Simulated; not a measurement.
The Al1–F2 bond of AlF is stretched (multiplicity 1).


Frozen-core correlation.

Programs: an electronic-structure code (Gaussian orbitals). Values without a source in brackets are computed.

FIC-MRCISD+Q on CASSCF(10,8)/cc-pV(D+d)Z, total energies (hartree):

```
R (Å)       CASSCF       MRCISD  weight c² of the reference
-----  -----------  -----------  --------------------------
1.672  -341.526779  -341.672802                     0.94273
2.925  -341.368300  -341.513811                     0.93838
6.686  -341.280106  -341.438914                     0.93136
```

Task: Add the Davidson correction (E_MRCISD − E_CASSCF)(1 − c²)/c² and give the energies above the first point at the three levels.

Result: 
Corrections (hartree): -0.008871, -0.009555, -0.011704. Above the first point (kcal/mol):
- R = 2.925 Å: CASSCF 99.4, MRCISD 99.8, with the correction 99.3
- R = 6.686 Å: CASSCF 154.8, MRCISD 146.8, with the correction 145.0

The program is a code for electronic structure.
